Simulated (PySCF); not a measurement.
H$_{4}$Si$_{2}$, charge -1, doublet, at the geometry of the source list (a state made from the parent by changing its charge; the spin is typed, not shown lowest) (in this run its highest filled SCF level lies above zero, so its values depend strongly on the basis, on diffuse functions most of all), with bond 5-2 at 1.3 times its length. Base run: B3LYP/3-21G run with PySCF.

PySCF was given this input:
```python
from pyscf import gto, scf, dft

mol = gto.M(
    atom='''
Si   -1.08440000   -0.03840000   -0.00870000
Si    1.08440000    0.03840000    0.00870000
H    -1.95470000    1.12440000   -0.08410000
H    -1.87120000   -1.26040000    0.04670000
H     2.21579000   -1.47324000    0.10659000
H     1.87120000    1.26040000   -0.04670000
''',
    basis='3-21g',
    charge=-1,
    spin=1,
    verbose=4,
)

mf = dft.UKS(mol)
mf.xc = 'b3lyp'
mf.kernel()
mf.analyze()
```

Each row names what was changed in the base input (with any setting that the change needs).

| change | ΔE vs base (mEh) | SCF cycles | <S^2> | outcome |
|---|---|---|---|---|
| base | 0.000 | 11 | 0.753 | converged |
| conv_tol_grad = 1e-3 | 0.000 | 11 | 0.753 | converged |
| conv_tol_grad = 1e-7 | 0.000 | 13 | 0.753 | converged |
| solver = newton; init_guess = 1e | 0.000 | - | 0.753 | converged |
| diis_space = 2 | 0.000 | 14 | 0.753 | converged |
| diis = off (with mf.max_cycle = 100) | - | 100 | - | not converged |
| init_guess = huckel | 0.000 | 11 | 0.753 | converged |
| DIIS = ADIIS | 0.000 | 15 | 0.753 | converged |
| DIIS = EDIIS | 0.000 | 43 | 0.753 | converged |
| diis_space = 4 | 0.000 | 12 | 0.753 | converged |
| diis_space = 12 | 0.000 | 11 | 0.753 | converged |
| init_guess = sap | 0.000 | 12 | 0.753 | converged |
| level_shift = 0.5 (with mf.max_cycle = 100) | 0.000 | 30 | 0.753 | converged |

Open shells are given as the SCF converged; they aren't shown to be the lowest states, and a large step between rows can be another state.
